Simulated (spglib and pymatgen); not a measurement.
## Ba₂GdTaO₆ structure problem

```cif
data_Ba4Gd2O12Ta2
_chemical_formula_sum 'Ba4 Gd2 Ta2 O12'
_space_group_name_H-M_alt 'I4/m'
_space_group_IT_number 87
_space_group_name_Hall '-I 4'
_cell_length_a 6.05635
_cell_length_b 6.05635
_cell_length_c 8.62152
_cell_angle_alpha 90.000
_cell_angle_beta 90.000
_cell_angle_gamma 90.000
loop_
_atom_site_label
_atom_site_type_symbol
_atom_site_symmetry_multiplicity
_atom_site_Wyckoff_symbol
_atom_site_fract_x
_atom_site_fract_y
_atom_site_fract_z
_atom_site_occupancy
Ba1 Ba 4 d 0.00000 0.50000 0.25000 1
Gd1 Gd 2 b 0.00000 0.00000 0.50000 1
Ta1 Ta 2 a 0.00000 0.00000 0.00000 1
O1 O 8 h 0.20301 0.26383 0.00000 1
O2 O 4 e 0.00000 0.00000 0.23427 1
```

Question: With the formal charges Ba +2, Gd +3, Ta +5, O -2, give the electrostatic site potentials and the Ewald energy per formula unit.

Answer: Ewald energy -345.97 eV per Ba2GdTaO6 (-33381 kJ/mol). Potentials: Ba (4d) -18.23 V, Gd (2b) -31.75 V, Ta (2a) -51.49 V, O (8h) 22.19 V, O (4e) 22.19 V (zero of potential: the cell average). This is the point-charge term alone, without repulsion, polarisation or covalency.

Coordinates from mp-1205549 of the Materials Project (computed, not measured). By spglib and pymatgen, symprec 0.01 Å.
